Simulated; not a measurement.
Input and output of a self-consistent single point for MgS (P6_3mc, 4 atoms in the cell) (unnamed code).

Level of theory: PBE0 (plane waves, PAW; the unnamed code).

```
MgS
1.0
    4.03462     0.00000     0.00000
   -2.01731     3.49408     0.00000
    0.00000     0.00000     6.43229
Mg S
2 2
Direct
  0.66667   0.33333   0.49575
  0.33333   0.66667   0.99575
  0.33333   0.66667   0.37924
  0.66667   0.33333   0.87924
```

Reference input (self-consistent single point, DFT, PBE0, plane waves, default PAW files): basis.ecutwfc = 420 eV; kpoints.mp_grid.grid = 5 5 3; hamiltonian.xc = pbe0; hamiltonian.pseudopotentials = {kind: paw}, with the files named one by one; scf.occupations.method = gaussian; scf.occupations.width = 0.01 eV. This run's input differs from it in these lines:

Input for the unnamed code:
```diff
@@ -14,3 +14,3 @@
 kpoints:
-  mp_grid: { grid: [5, 5, 3] }
+  mp_grid: { grid: [4, 4, 3] }
 hamiltonian:
```

Log, with long lists cut:

```
   [... inner SCF lines left out ...]
SCF 1 stopped early in 2 iterations: F = -5657.451823 eV  dr2 = 2.24e-5
Functional: x = 0.75 pbe(κ = 0.804, μ = 0.2195149727645171) + 0.25 exact, c = pbe(β = 0.06672455060314922)
Exchange kernel: α = 0.2500, full range, Wigner–Seitz truncation, v(0) = 9118.5026 eV·Å³, q-mesh 4×4×3, nearest image of the exchange supercell L = 16.14 Å, …
SCF 2 stopped early in 7 iterations: F = -5660.188928 eV  dr2 = 6.13e-7
hybrid outer 1: dexx = +7.193e-3 eV, tail = 6.24e-5 eV
Exchange kernel: α = 0.2500, full range, Wigner–Seitz truncation, v(0) = 9118.5026 eV·Å³, q-mesh 4×4×3, nearest image of the exchange supercell L = 16.14 Å, …
SCF 3 converged in 4 iterations: F = -5660.188856 eV  dr2 = 3.36e-9
hybrid outer 2: dexx = +3.888e-7 eV, tail = 3.60e-8 eV, Δε = 2.63e-3 eV (about 1.14e-4 eV left of the loop's levels), ΔF = 8.79e-5 eV/Å (tail 2.31e-4)
hybrid SCF converged: 2 outer / 11 inner (+2 warm-up), last move |dexx| = 3.89e-7 eV, tail = 3.60e-8 eV
Stability not checked (fock_operator)
Free energy (F): -5660.188855 eV
Frozen-core exchange: fock
Internal energy: -5660.188855 eV  (E = F + TS)
E sigma→0 (E₀):  -5660.188855 eV
Fermi energy:    4.768102 eV
--- Forces (eV/Å), atoms counted from 1 ---
  atom   1  Mg    -0.00000000     0.00000000     0.04943427
  atom   2  Mg    -0.00000000    -0.00000000     0.04943427
  atom   3  S     -0.00000000    -0.00000000    -0.04944400
  atom   4  S      0.00000000     0.00000000    -0.04944400
--- Stress (GPa, compression-positive) ---
        0.119760       0.000000      -0.000000
        0.000000       0.119760       0.000000
       -0.000000      -0.000000      -0.214112
  P = ⅓ Tr σ = 0.0085 GPa (0.085 kbar)
  The stress holds the Pulay correction. Without it, at fixed plane waves, as pw.x and ABINIT print it: P = 0.0010 GPa
```

The run converged, with 13 iterations in all over 3 SCF loops. Against the reference run the free energy goes up by 2.1 meV/atom, the pressure moves little (-0.02 to 0.01 GPa), the largest force hardly changes (0.051 to 0.049 eV/Å) and the gap on the mesh hardly changes (5.185 to 5.189 eV).

The starting cell comes from a database of computed structures (which also holds hypothetical and non-ambient phases and stackings), without a prior relaxation at this level. The unnamed code's pressure includes its estimate of the finite-basis (Pulay) stress.

Cost on one core of a shared machine: roughly 40 s.
